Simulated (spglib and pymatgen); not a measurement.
# Ho3(AlNi3)2 in Im-3m

```cif
data_Al8Ho12Ni24
_chemical_formula_sum 'Ho12 Al8 Ni24'
_space_group_name_H-M_alt 'Im-3m'
_space_group_IT_number 229
_space_group_name_Hall '-I 4 2 3'
_cell_length_a 8.82421
_cell_length_b 8.82421
_cell_length_c 8.82421
_cell_angle_alpha 90.000
_cell_angle_beta 90.000
_cell_angle_gamma 90.000
loop_
_atom_site_label
_atom_site_type_symbol
_atom_site_symmetry_multiplicity
_atom_site_Wyckoff_symbol
_atom_site_fract_x
_atom_site_fract_y
_atom_site_fract_z
_atom_site_occupancy
Ho1 Ho 12 e 0.00000 0.00000 0.29387 1
Al1 Al 8 c 0.25000 0.25000 0.25000 1
Ni1 Ni 24 h 0.00000 0.33442 0.33442 1
```

Decompose the zone-centre vibrations into irreducible representations and say which are IR or Raman active.

Point group m-3m, 22 atoms in the primitive cell, 66 modes. Γ = 2A1g + A2g + 3Eg + 3T1g + 3T2g + 2A2u + 2Eu + 7T1u + 4T2u. Acoustic: T1u. IR active: 6T1u. Raman active: 2A1g + 3Eg + 3T2g. Silent: A2g + 3T1g + 2A2u + 2Eu + 4T2u. (Labels as in phonopy's character tables, standard setting.)

Can this crystal be polar, piezoelectric or chiral, and how many independent tensor components has it?


* **Point group**: m-3m
* **Centre of inversion**: yes
* **Chiral (Sohncke) group**: no
* **Spontaneous polarisation**: forbidden
* **Dielectric tensor**: 1 independent; non-zero ε11, ε22, ε33
* **Piezoelectric tensor**: all zero
* **Elastic tensor**: 3 independent; non-zero C11, C12, C13, C22, C23, C33, C44, C55, C66

(Cartesian frame: a along x, b in the xy plane; Voigt indices.)

The structure is the DFT-relaxed one (GGA, GGA+U or r2SCAN) of Materials Project entry mp-30791. Analysis: spglib and pymatgen, 0.01 Å.
